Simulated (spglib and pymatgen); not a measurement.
This cell was written in a non-standard basis with a shifted origin.

```xyz
40
Lattice="13.3907 6.9708 -9.1248 15.3359 2.6062 -6.0982 10.5784 3.3902 -12.4810" Properties=species:S:1:pos:R:3 pbc="T T T"
Cs    16.4108     5.7223    -9.7817
Cs    21.2421     5.4708   -16.4280
Cs    31.9140     9.7892   -22.3449
Cs    25.3915     7.8875   -17.7168
H     21.5324     5.3145   -13.0450
H     22.4411     9.4258   -18.2300
H      4.0917     1.3037    -4.4436
H     10.8758     3.8972    -7.4069
H     20.7115     7.8751   -12.4357
H      4.2673     1.0347    -2.7937
H     12.2058     3.6865   -10.1989
H     13.7517     3.6718    -9.5391
H     23.7705     6.5682   -14.7850
H     16.1240     5.9096   -13.1634
H     19.9887     8.2074   -16.7775
H     12.3827     3.5246    -6.7620
H     20.4968     7.7862   -14.1005
H     13.2632     6.1010   -11.0076
H     15.4086     4.5062   -12.5768
H     16.1381     3.1045    -8.2801
N     17.6333     7.5620   -12.8482
N      8.9625     3.1512    -8.3507
N     11.8037     4.2704    -7.1591
N     28.8416     9.4275   -17.8016
N     12.9282     4.2551    -9.7473
N     15.3087     5.2837   -13.2361
N     20.2478     8.8886   -16.0577
N     20.4171     7.2732   -13.2104
O     22.7420     8.1829   -15.8549
O     18.7168     5.7823   -14.4035
O      8.5076     3.5208    -5.8176
O     28.0589     7.7569   -19.5719
O     26.6785     8.7238   -14.9640
O     29.3881     9.8965   -20.2999
O     18.9620     5.6473   -11.7964
O     24.3393     9.2037   -20.3803
P     29.1795     8.7516   -19.3241
P     18.9225     6.4763   -13.0684
P     12.4687     5.2040    -8.4141
P      8.4735     2.4416    -6.8856
```

**Question.** Reduce this cell to its standard setting and name the space group.

**Answer.** Tetragonal, point group 422, Pearson symbol tP40; the primitive cell holds 40 atoms. Sites, in one of the equivalent choices of origin:

Space group P4₃2₁2 (No. 96); a = 5.656 Å, b = 5.656 Å, c = 15.722 Å, α = 90.00°, β = 90.00°, γ = 90.00°

| atom | site | symmetry | x | y | z |
|---|---|---|---|---|---|
| Cs | 4a | ..2 | 0.3497 | 0.3497 | 0.5000 |
| H | 8b | 1 | 0.1329 | 0.4909 | 0.0609 |
| H | 8b | 1 | 0.2913 | 0.2874 | 0.1141 |
| P | 4a | ..2 | 0.1107 | 0.1107 | 0.0000 |
| N | 8b | 1 | 0.1420 | 0.3164 | 0.0780 |
| O | 8b | 1 | 0.3749 | 0.3451 | 0.2934 |

Coordinates from mp-767240 of the Materials Project (computed, not measured). Worked out with spglib and pymatgen to 0.01 Å.
